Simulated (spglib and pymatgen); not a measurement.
# Al3Co(W3C)3 structure problem

A powder of Al3Co(W3C)3 is hexagonal.

Simulated powder pattern, Co Kα, λ = 1.79026 Å (kinematic, ideal powder, no thermal factors, no anomalous dispersion; the 18 strongest lines at most, above 1 %, up to 2θ = 90°):

```json
[
 {"2θ (°)": "14.95", "I/Imax (%)": "37"},
 {"2θ (°)": "33.00", "I/Imax (%)": "35"},
 {"2θ (°)": "40.25", "I/Imax (%)": "53"},
 {"2θ (°)": "40.47", "I/Imax (%)": "55"},
 {"2θ (°)": "42.51", "I/Imax (%)": "22"},
 {"2θ (°)": "42.91", "I/Imax (%)": "87"},
 {"2θ (°)": "45.93", "I/Imax (%)": "40"},
 {"2θ (°)": "47.97", "I/Imax (%)": "100"},
 {"2θ (°)": "48.75", "I/Imax (%)": "79"},
 {"2θ (°)": "50.88", "I/Imax (%)": "55"},
 {"2θ (°)": "53.56", "I/Imax (%)": "19"},
 {"2θ (°)": "62.85", "I/Imax (%)": "16"},
 {"2θ (°)": "63.32", "I/Imax (%)": "15"},
 {"2θ (°)": "69.07", "I/Imax (%)": "16"},
 {"2θ (°)": "82.91", "I/Imax (%)": "65"},
 {"2θ (°)": "85.03", "I/Imax (%)": "26"},
 {"2θ (°)": "87.11", "I/Imax (%)": "22"},
 {"2θ (°)": "87.36", "I/Imax (%)": "36"}
]
```

**Question.** What lattice and cell parameters give these lines?

**Answer.** Centring P, a = 7.947 Å, b = 7.947 Å, c = 7.854 Å, α = 90.00°, β = 90.00°, γ = 120.00°. Lines: 14.95° (1 0 -1 0), 33.00° (2 0 -2 1), 40.25° (2 1 -3 0), 40.47° (2 0 -2 2), 42.51° (2 1 -3 1), 42.91° (1 0 -1 3), 45.93° (3 0 -3 0), 47.97° (3 0 -3 1), 48.75° (2 1 -3 2), 50.88° (2 0 -2 3), 53.56° (2 2 -4 0), 62.85° (3 1 -4 2), 63.32° (2 0 -2 4), 69.07° (3 2 -5 0), 82.91° (3 2 -5 3), 85.03° (3 3 -6 0), 87.11° (5 0 -5 2), 87.36° (3 0 -3 5). The structure behind the pattern has space group P6₃/mmc (No. 194); the lines alone need not fix it.

Structure: Materials Project mp-1201626, relaxed with DFT. (spglib and pymatgen; tolerance 0.01 Å.)
